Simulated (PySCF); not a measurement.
Gas-phase reaction: ZrO₂ + H₂ + 5 Cl ⇌ ZrCl₄.H₂O + ClO

Method: PySCF energies (xtb for GFN2) plus ideal-gas RRHO corrections (1 bar). S°(298 K) at PBE0/def2-TZVP differs from the NASA 1993 table for ZrO₂ (-6 J/mol/K); whether the harmonic model or the table's entry is off was not settled. † marks an energy on the PBE0/def2-TZVP geometry and frequencies; other levels use their own. Open shells (unrestricted): Cl (multiplicity 2, electronic degeneracy 6), ClO (multiplicity 2, electronic degeneracy 4); the rest are closed-shell singlets. GFN2 has no spin-polarisation term. Spin-orbit splitting is ignored; it lowers the true energy and changes the entropy of Cl, ClO. B3LYP is the form with VWN-RPA correlation. Zr: scalar-relativistic def2 core potential, no spin-orbit coupling. Adducts (ZrCl₄.H₂O) have no counterpoise correction, and HF, PBE, BLYP, B3LYP and PBE0 lack dispersion. ZrCl₄.H₂O: computed as isolated molecules; such fragments, hydroxides, amides, oligomers or adducts are transient or little studied in the gas. The harmonic model lacks anharmonicity and excited electronic states, which grow with temperature; levels with a mode under 35 cm⁻¹ are left out. Soft modes under 120 cm⁻¹ make the harmonic entropy rough for ZrCl₄.H₂O.

ΔH° and ΔS° at 298 K: B3LYP/def2-TZVP† -1336 kJ, -570 J/K; BLYP/def2-TZVP† -1296 kJ, -570 J/K; GFN2-xTB -1754 kJ, -558 J/K; M06-2X/def2-TZVP† -1442 kJ, -570 J/K; PBE/def2-SVP -1433 kJ, -569 J/K; PBE/def2-TZVP† -1410 kJ, -570 J/K.

### Question
With the heat capacities included, give log10 K (1 bar) at 500, 800, 1200, 1800, 2000 K from B3LYP/def2-TZVP†, BLYP/def2-TZVP†, GFN2-xTB, M06-2X/def2-TZVP†, PBE/def2-SVP, PBE/def2-TZVP†.

### Answer
| T (K) | B3LYP/def2-TZVP† | BLYP/def2-TZVP† | GFN2-xTB | M06-2X/def2-TZVP† | PBE/def2-SVP | PBE/def2-TZVP† |
|---|---|---|---|---|---|---|
| 500 | 109.8 | 105.6 | 154.1 | 120.8 | 120.0 | 117.5 |
| 800 | 57.5 | 54.9 | 85.4 | 64.4 | 63.9 | 62.3 |
| 1200 | 28.5 | 26.7 | 47.3 | 33.1 | 32.7 | 31.7 |
| 1800 | 9.2 | 8.1 | 22.0 | 12.3 | 12.1 | 11.4 |
| 2000 | 5.4 | 4.4 | 17.0 | 8.1 | 8.0 | 7.3 |
